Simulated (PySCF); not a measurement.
Gas-phase reaction: 2 SnF₃ + 3 SnH₂ + 4 HF = 5 SnH₂F₂

Energies from PySCF, thermal terms from the rigid-rotor harmonic-oscillator model, ideal gas at 1 bar. † marks an energy on the PBE0/def2-TZVP geometry and frequencies; other levels use their own. MP2 and CCSD(T) freeze the core. Open shells (unrestricted): SnF₃ (multiplicity 2); the rest are closed-shell singlets. Sn: scalar-relativistic def2 core potential, no spin-orbit coupling. SnF₃, SnH₂, SnH₂F₂: computed as isolated molecules; such fragments, hydroxides, amides, oligomers or adducts are transient or little studied in the gas. MP2 isn't extrapolated to the basis-set limit. CCSD(T) isn't extrapolated to the basis-set limit.

| level | ΔH°(298 K), kJ |
|---|---|
| CCSD(T)/def2-SVP† | -630 |
| CCSD(T)/def2-TZVPP† | [?] |
| M06-2X/def2-TZVP† | [?] |
| MP2/def2-SVP† | [?] |
| MP2/def2-TZVPP† | -636 |
| PBE/def2-SVP | -611 |
| PBE/def2-TZVP† | -593 |
| PBE0/def2-TZVP | [?] |
| ωB97M-V/def2-TZVP† | -662 |

Q: Complete the blanks.

A: 
- CCSD(T)/def2-TZVPP†, ΔH°(298 K), kJ: -632
- M06-2X/def2-TZVP†, ΔH°(298 K), kJ: -688
- MP2/def2-SVP†, ΔH°(298 K), kJ: -681
- PBE0/def2-TZVP, ΔH°(298 K), kJ: -626
